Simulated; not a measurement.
## MnSe: electronic free energy of the static lattice less the lowest against volume, fitted and tested on a withheld row

System: MnSe, 2 Mn and 2 Se in the cell, space group P6_3/mmc. From the study “MnSe in P6_3/mmc, not its usual structure: exchange against strain, a fit and a prediction”.

Method: PBEsol with U = 4 eV on Mn d; plane-wave spin-polarised DFT, collinear, PAW, exchange couplings from one run's states; PAW set soft_1. Settings shared by all rows: cutoff 420 eV, 8×8×6 k-mesh, Fermi-Dirac occupations, smearing width 0.05 eV, search for lower states off, 8×8×6 mesh for the sums, bands up to c62, PAW set soft 1, starting moments 4.4 -4.4 0 0 μB.

Each row is one run; the cell is scaled evenly and the fractional positions agree within 0.0002.

The table, with one value held back (times on 4 threads of Arm Neoverse V2, shared host):

```csv
volume (Å³/atom),electronic free energy of the static lattice less the lowest (meV/atom),time
17.04,142.8,3 min
18.127,55.6,2.7 min
18.688,28.1,2.9 min
19.26,10.2,3.3 min
19.843,?,3.3 min
20.439,0.0,3.5 min
21.665,19.3,3.3 min
```

Fit the rows given and predict the electronic free energy of the static lattice less the lowest at volume = 19.843 Å³/atom.

**Law.** Energy against volume follows the Birch–Murnaghan form, which is a polynomial in the Eulerian strain: third order, a cubic in t = (V/19.26)^(−2/3) − 1. In symbols, E = c0 + c1 t + c2 t² + c3 t³, with electronic free energy of the static lattice less the lowest in meV/atom.

**Fit.** Least squares on 6 rows gives c0 = 10.202, c1 = 669.18, c2 = 10462.4 and c3 = -72.494.

```csv
volume (Å³/atom),t,computed,fit,computed − fit
17.04,0.08507,142.8,142.80,0.00
18.127,0.041247,55.6,55.60,0.00
18.688,0.020303,28.1,28.10,0.00
19.26,0,10.2,10.20,0.00
20.439,-0.038835,0.0,0.00,0.00
21.665,-0.075447,19.3,19.30,0.00
```

The slope vanishes at t = -0.03197, so the minimum lies at V = 19.26 × (1 + t)^(−3/2) = 20.22 Å³/atom. There B = V d²E/dV² = (4/9)(1 + t)² (d²E/dt²) / V = 69.1 GPa.

Shape and fractional positions are held, so this modulus can lie above that of a cell free to relax.

**Prediction.** At volume = 19.843 Å³/atom, t = -0.019684, so the law predicts 1.08 meV/atom. The computed value is 1.1 meV/atom, within one unit of its last digit of the prediction. The row lies between fitted rows, so this is an interpolation. The miss is of the size of the rounding of the printed values.

[Logs and program files are shortened in this print: banners, set-up blocks, solver, clock and traceback lines can be left out without a mark of their own.]

[Logs are printed without paths, hosts, clocks, repeated set-up lines and the standing remarks that a program may print on its own settings, such as how far it seeks lower states.]

[Hosts, paths, dates, database ids (printed as entryN), source tags and the programs' standing remarks are cut or masked in the printed files.]

[Where a cell is said to come from a database of computed structures, the database is the Materials Project.]
